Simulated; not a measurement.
**Stack of 2H-WSSe under Hf2CO2 MXene, upper layer turned by 180° in a perpendicular field**

Wanted: the out-of-plane response of the stack of 2H-WSSe under Hf2CO2 MXene, upper layer turned by 180°. A positive field points along +c.

Program: an electronic-structure code. Level of theory: plane-wave DFT, PBE-D3(BJ), built-in PAW. Results are calculated unless marked as measured.

Report form: the programs' logs are mostly left out.

### 1. Set-up

The cell holds 8 atoms: 1 Se, 1 W, 1 S, 2 O, 2 Hf and 1 C. Its edges and angles: a = 3.269 Å, b = 3.269 Å, c = 54.008 Å, α = 90.0°, β = 90.0°, γ = 120.0°. Regions: layer 1: 2H-WSSe, 3 atoms (1 Se, 1 W and 1 S); layer 2: Hf2CO2 MXene, 5 atoms (2 O, 2 Hf and 1 C). Vacuum lies along c.

### 2. Relaxing the slab

The starting cell is a guess, so the in-plane lattice and the atoms are relaxed first, with the slab cut off from its images along the normal.

input.yaml reads:

```yaml
crystal:
  lattice:
    - [3.2695, 0.0, 0.0]
    - [-1.63475, 2.8314700577, 0.0]
    - [0.0, 0.0, 54.0077596016]
  atoms:
    - { symbol: Se, position: [0.3333333333, 0.6666666667, 0.3934619795] }
    - { symbol: W, position: [0.0, 0.0, 0.4288405982] }
    - { symbol: S, position: [0.3333333333, 0.6666666667, 0.460208181] }
    - { symbol: O, position: [0.0, 0.0, 0.5148299617] }
    - { symbol: Hf, position: [0.6666666667, 0.3333333333, 0.5366550037] }
    - { symbol: C, position: [0.3333333333, 0.6666666667, 0.5606839911] }
    - { symbol: Hf, position: [0.0, 0.0, 0.5847129785] }
    - { symbol: O, position: [0.6666666667, 0.3333333333, 0.6065380205] }
  periodic: [true, true, false]
kpoints:
  mp_grid: { grid: [12, 12, 1] }
hamiltonian:
  xc: pbe
  dispersion: d3bj
scf:
  occupations: { method: fermi_dirac, width: 0.05 }
  convergence: { dr2_threshold: 1.0e-09 }
relax:
  f_tol: 0.004
  max_steps: 90
  cell: {}
output:
  write_potential: true
  write_density: true
  volumetric_format: npy
```

On the command line:

```console
$ dft run input.yaml --threads 2 --pin off --max-ram 3072MiB --backend cpu --events-out ev --progress --plain --runs-dir out
```

Run time: 15 min. Hardware: 2 threads of AMD EPYC (Zen 3), shared host; peak memory 1.1 GiB; 28 min of CPU time.

Relaxation path:

```csv
step,energy less that of the first step (eV),largest force component (eV/Å),volume (Å³)
1,0.0000,4.5114,499.98
2,-1.3411,1.4029,494.52
3,-1.3985,0.3268,503.83
4,-1.4692,0.2086,494.11
5,-1.4711,0.0586,493.63
6,-1.4713,0.0059,493.46
7,-1.4713,0.0062,493.43
8,-1.4713,0.0002,493.44
9*,-1.4686,0.0006,493.44
10,-1.4687,0.0001,493.33
11*,-1.4686,0.0001,493.33
```

Relaxation steps marked * repeat the geometry before them on a plane-wave basis chosen anew for their cell, so energy and pressure can jump there. Relaxation step 7 was tried and not accepted.

Forces are held to the 6 operations that the run works with; a distortion that breaks them can't arise in this run.

```csv
cell as run,before,after,change
a (Å),3.269,3.248,-0.7 %
b (Å),3.269,3.248,-0.7 %
```

The atoms that moved most (Å, along periodic axes as changes of fractional coordinates times the final cell, across vacuum about the mean position):

```csv
atom,dx,dy,dz,length
Se1,0.000,0.000,0.486,0.486
O8,0.000,0.000,-0.333,0.333
W2,0.000,0.000,0.283,0.283
Hf5,0.000,0.000,-0.258,0.258
C6,0.000,0.000,-0.179,0.179
S3,0.000,0.000,0.118,0.118
Hf7,0.000,0.000,-0.100,0.100
O4,0.000,0.000,-0.018,0.018
```

The lattice constant a goes from 3.269 to 3.248 Å.

### 3. Atoms held, field 0, start network

A sawtooth potential applies the field, turning back in the middle of the vacuum. With the dipole correction the typed value is the field outside the slab. The induced dipole is small, so the SCF threshold is tight.

The cell differs from the one that the last finished run ended in (c 54.008 → 28.689 Å).

input.yaml reads:

```yaml
crystal:
  lattice:
    - [3.2476936029, 0.0, 0.0]
    - [-1.6238468015, 2.8125851638, 0.0]
    - [0.0, 0.0, 28.6889562199]
  atoms:
    - { symbol: Se, position: [0.3333333333, 0.6666666667, 0.3137095658] }
    - { symbol: W, position: [0.0, 0.0, 0.3732402904] }
    - { symbol: S, position: [0.3333333333, 0.6666666667, 0.4265576286] }
    - { symbol: O, position: [0.0, 0.0, 0.5246428009] }
    - { symbol: Hf, position: [0.6666666667, 0.3333333333, 0.5573489537] }
    - { symbol: C, position: [0.3333333333, 0.6666666667, 0.6053477363] }
    - { symbol: Hf, position: [0.0, 0.0, 0.653340971] }
    - { symbol: O, position: [0.6666666667, 0.3333333333, 0.6862904342] }
kpoints:
  mp_grid: { grid: [18, 18, 1] }
  band_path:
    path: [[0, 0, 0], [0.5, 0, 0], [0.33333333, 0.33333333, 0], [0, 0, 0]]
    npoints: 16
hamiltonian:
  xc: pbe
  dispersion: d3bj
scf:
  occupations: { method: fermi_dirac, width: 0.02585 }
  convergence: { dr2_threshold: 1.0e-10 }
efield:
  axis: 3
  dipole_correction: true
  ramp_position: 0.97
  ramp_width: 0.06
  amplitude: 0
output:
  dos: { projected: true, e_range: [-6, 5] }
  write_potential: true
  write_density: true
  volumetric_format: npy
  elf: true
```

Wall time 2.1 min (2 threads); peak memory 1 GiB.

This step gave:

| Item | Value |
| --- | --- |
| dipole along the normal | -0.03463 e·Å |
| gap along the path | 0.9408 eV |
| smallest direct gap along the path | 1.703 eV |
| step between the vacuum levels | 0.6860 eV |
| ionisation energy, upper face | 5.402 eV |
| electron affinity, upper face | 4.462 eV |
| ionisation energy, lower face | 4.716 eV |
| gap, the smaller of path and mesh | 0.9408 eV |

Running mean over a fixed 2.5 Å (it still follows the layers) of the planar mean; the ramp of the sawtooth is left out. Table of electron's electrostatic potential energy less the Fermi level by z:

```csv
z (Å),electron's electrostatic potential energy less the Fermi level (eV)
4,4.26
5,4.26
6,4.22
7,3.41
8,-0.246
9,-4.79
10,-10.4
11,-11.3
12,-7.70
13,-1.43
14,-0.140
15,-6.05
16,-10.2
17,-8.97
18,-9.47
19,-9.51
20,-4.09
21,2.73
22,4.87
23,4.94
24,4.94
25,4.94
```

The density of states has structure finer than the step of the table below, so its rows give means over 0.25 eV, whole bins alone (the curve runs from -6 to 2.46 eV). Peaks (eV: height): -5.500: 10.2, -5.040: 12.3, -4.900: 19.4, -4.540: 11.4, -4.350: 11.5, -4.150: 9.73, -2.910: 13.0.

Density of states against energy, zero at the Fermi level of the run, which the smearing sets inside the gap; means over each step:

```csv
energy (eV),density of states (states/eV a cell)
-5.75,5.26
-5.50,5.98
-5.25,7.22
-5.00,11.0
-4.75,9.60
-4.50,7.71
-4.25,7.04
-4.00,4.90
-3.75,2.00
-3.50,3.57
-3.25,3.54
-3.00,6.38
-2.75,5.80
-2.50,4.94
-2.25,5.34
-2.00,5.12
-1.75,4.73
-1.50,5.44
-1.25,2.55
-1.00,1.52
-0.75,0.745
-0.50,0.143
-0.25,0
0.00,0
0.25,0
0.50,0.371
0.75,0.997
1.00,2.22
1.25,4.41
1.50,4.44
1.75,5.60
2.00,5.13
2.25,4.46
```

Projected DOS per atom over height of the atomic layer and energy from the Fermi level. Layers: Se W S O Hf C Hf O from below.

Ten even steps from '_' (0.00 states/eV) to '@' (2.92 states/eV), each cell a mean:
```
..##::__..______
::@@::__..__..__
::**____::__::__
..--____..__..__
________..__..__
________________
________________
________________
__..____________
__--..____..____
..++....__==__..
::........**....
==::::__..--..__
++--==__..::____
::........--....
..--::____..____
::--==__________
::::--**......##
......##::..::@@
----==@@--..::**
::....==::__::++
::..::--..__..--
```
Columns: height of the atomic layer (Å) from 9 to 19.7 (not evenly spaced); rows upwards: energy from the Fermi level (eV) from -5.96 to 2.41.

The electronic bands at the labelled points (eV, zero at the Fermi level of the run, which the smearing sets inside the gap):

```csv
point,band 49,band 50,band 51,band 52,band 53,band 54,band 55,band 56
Γ,-1.86,-0.71,-0.46,-0.46,1.82,1.82,2.11,2.11
halfway,-2.43,-1.68,-1.58,-1.50,1.00,1.29,1.70,2.29
M,-1.99,-1.84,-1.69,-1.60,0.48,1.82,2.16,3.02
halfway,-2.92,-2.57,-2.22,-1.17,1.42,1.52,2.44,2.77
K,-2.98,-2.95,-2.93,-0.81,0.89,2.15,2.22,2.96
halfway,-2.23,-2.21,-1.75,-1.51,1.04,1.51,1.78,2.12
Γ,-1.86,-0.71,-0.46,-0.46,1.82,1.82,2.11,2.11
```

Electrostatic potential energy in the ca plane at fractional y = 0.667, with atoms of Se and S and C within 0.2 Å of it. With pseudopotentials it is smooth inside the atoms' cores, unlike the true potential.

Ten even steps from '0' (-31 eV) to '9' (9 eV), each cell a mean:
```
99999999999999998875457899999999865467887545
99999999999999998875457899999999764467887545
99999999999998767776667778999999876678888766
99999999999997444578887312699999988887457888
99999999999985566368884000289999988882004888
99999999999984566368884010289999988882004888
99999999999996444478886201589999988886337888
99999999999998766777677767899999876678888766
```
Columns run along c (16.0 Å, from fractional 0.12 to 0.68 of the cell; values clipped at the 3rd and 97th percentile), rows up along a (3.2 Å). Atoms in or near the plane, at fractional coordinates: Se at (0.31, 0.33), S at (0.43, 0.33), C at (0.61, 0.33).

Valence density in the ca plane at fractional y = 0.667, with atoms of Se and S and C within 0.2 Å of it. It is the smooth field of the valence electrons, not physical close to the nuclei.

Ten steps, logarithmic in the rise over the least value, from '0' (0 e/Å³) to '9' (27 e/Å³), each cell a mean:
```
11111222111000001122321111123221100000000000
01111222111000001122321111123222100000000000
12211221222110000111221111112111000000000000
45422112233321000000112333211000000000000000
79732112332331000000112344311000000000000000
89842112332331000000112444311000000000000000
56532112233321000000112333211000000000000000
22221122222110000111111222111111000000000000
```
Columns run along c (16.0 Å, from fractional 0.30 to 0.86 of the cell), rows up along a (3.2 Å). Atoms in or near the plane, at fractional coordinates: Se at (0.31, 0.33), S at (0.43, 0.33), C at (0.61, 0.33).

ELF in the ca plane at fractional y = 0.667, with atoms of Se and S and C within 0.2 Å of it. It is the smooth field of the valence electrons, not physical close to the nuclei.

Ten even steps from '0' (0.00) to '9' (0.92), each cell a mean:
```
00000012233212321332100145422211321122255420
00000001223212321222100145422211321122255420
00001356677632224677630024311124663111244210
00024789877763247888983001111258887411111000
00136899734663247525996000002687348741000000
00136899723663257415996100012687248851000000
00025799877763247878994001111368778521111000
00001467777642225788750023311125774211233210
```
Columns run along c (16.0 Å, from fractional 0.20 to 0.75 of the cell), rows up along a (3.2 Å). Atoms in or near the plane, at fractional coordinates: Se at (0.31, 0.33), S at (0.43, 0.33), C at (0.61, 0.33).

The gap is 0.94 eV, with the valence edge 5.40 eV and the conduction edge 4.46 eV under the upper vacuum level. Spin-orbit coupling, left out in this run, matters for the bands of elements this heavy.

### 4. Single point, field 0.1 V/Å

Changes to input.yaml since step 3:

```diff
@@ -28,7 +28,6 @@
   dipole_correction: true
-  ramp_position: 0.97
-  ramp_width: 0.06
-  amplitude: 0
+  ramp_position: 0.9479
+  ramp_width: 0.0905
+  amplitude: 0.1
 output:
-  dos: { projected: true, e_range: [-6, 5] }
   write_potential: true
@@ -36,2 +35 @@
   volumetric_format: npy
-  elf: true
```

Run time: 3.2 min. Hardware: 2 threads; peak memory 1 GiB; 6.2 min of CPU time.

The dipole is 0.0201 e·Å, 0.0547 e·Å from its value without field, and the gap 0.941 eV.

### 5. Atoms held, field -0.1 V/Å

Changes to input.yaml since step 4:

```diff
@@ -30,3 +30,3 @@
   ramp_width: 0.0905
-  amplitude: 0.1
+  amplitude: -0.1
 output:
```

The job ended after 3 min (2 threads; peak memory 1 GiB).

The dipole is -0.0894 e·Å, -0.0547 e·Å from its value without field, and the gap 0.941 eV.

### 6. Response, atoms held

This step: plane-wave DFT, PBE-D3(BJ), built-in PAW; response to a field along the normal, atoms held.

The dipoles give the slope, and the difference of two potentials shows where the field is screened.

Numbers from this step:

```yaml
equivalent_conductor_thickness_p_eps_0ae: 10.84 Å
distance_between_the_outer_atoms: 10.69 Å
```

Table of dipole of the cell by applied field:

```csv
applied field (V/Å),dipole of the cell (e·Å)
-0.1000,-0.0894
0.0000,-0.0346
0.1000,0.0201
```

Local field over the applied field, running mean. From the potentials at -0.1 and 0.1 V/Å; running mean over 2.8 Å. Table of local field over applied field by z:

```csv
z (Å),local field over applied field
5,0.994
6,0.953
7,0.765
8,0.450
9,0.162
10,0.0507
11,0.0496
12,0.144
13,0.333
14,0.404
15,0.304
16,0.128
17,0.0693
18,0.0736
19,0.174
20,0.431
21,0.734
22,0.944
23,0.994
24,1.000
```

The induced electron density oscillates, so the rows of the table below give means over windows of 1 Å about each position, cut where the curve ends. Its maxima inside the range that stand out by 2 % of the span (Å: e/Å³ per V/Å): 7.9: 0.00360, 10.9: 3.8e-4, 14.5: 0.00270, 15.2: 0.00178, 16.7: 6.9e-4, 18.7: 8.5e-5, 19.7: -0.00142. Its minima: 10.0: -8.2e-4, 13.1: -0.00297, 14.9: 0.00120, 16.0: -1.0e-4, 18.1: -7.1e-4, 19.6: -0.00183, 20.3: -0.00356.

Electrons, planar mean, per unit field. Table of induced electron density by z; means over each step:

```csv
z (Å),induced electron density (e/Å³ per V/Å)
5,2.7e-5
6,2.2e-4
7,0.00138
8,0.00296
9,8.9e-4
10,-3.7e-4
11,2.7e-4
12,-6.7e-4
13,-0.00234
14,8.4e-4
15,0.00164
16,1.7e-4
17,3.1e-4
18,-4.0e-4
19,-4.5e-4
20,-0.00240
21,-0.00182
22,-2.5e-4
23,-2.3e-5
24,-1.8e-6
```

The smaller of the gaps on the path and on the k-mesh, counted as 0 under 0.03 eV. The gap stays at 0.941 eV for applied field from -0.1 to 0.1 V/Å.

By hand: between -0.1 and 0.1 V/Å the dipole changes by 0.1095 e·Å, a slope of 0.5474 e·Å²/V. A perfect conductor of thickness t has p = ε₀AEt, so t = 180.95 × 0.5474 / 9.134 = 10.84 Å (e/ε₀ = 180.95 V·Å, A in Å²).

The induced dipole is that of a conductor 10.84 Å thick.

### 7. Results

```yaml
gap_without_field: 0.941 eV
ionisation_energy_upper_face: 5.40 eV
electron_affinity_upper_face: 4.46 eV
step_between_the_vacuum_levels: 0.686 eV
equivalent_conductor_thickness_atoms_held: 10.8 Å
```

In words: The induced dipole equals that of a perfect conductor 10.84 Å thick, while the outer atoms lie 10.69 Å apart; an out-of-plane ε follows only once a thickness t is chosen, by 1 − 1/ε = 10.84 Å / t. The two faces differ: the vacuum level above lies 0.69 eV higher than the one below. The gap stays within 0.01 eV of 0.94 eV over the fields run, up to 0.1 V/Å in size. Semilocal functionals give gaps that are too small, and excitons are not included. Spin-orbit coupling is left out, which matters for the bands of elements this heavy. The MXene's terminations sit over the metal atoms of its far layer; the site over carbon or nitrogen, which some compounds prefer, was not run.

[Logs are printed without paths, hosts, clocks, repeated set-up lines and the standing remarks that a program may print on its own settings, such as how far it seeks lower states.]

[Hosts, paths, dates, database ids (printed as entryN), source tags and the programs' standing remarks are cut or masked in the printed files.]

[Maps of the electrostatic potential energy from the program leave out the sawtooth potential of an applied field or a dipole correction, so their vacuum need not be flat; planar profiles and work functions include it.]

[The density of states shown here was stored with 400 of the rows of the run's finer table, so its peaks can read low, often by over a quarter, or be missed, and its means over a window can be off by a tenth or more.]
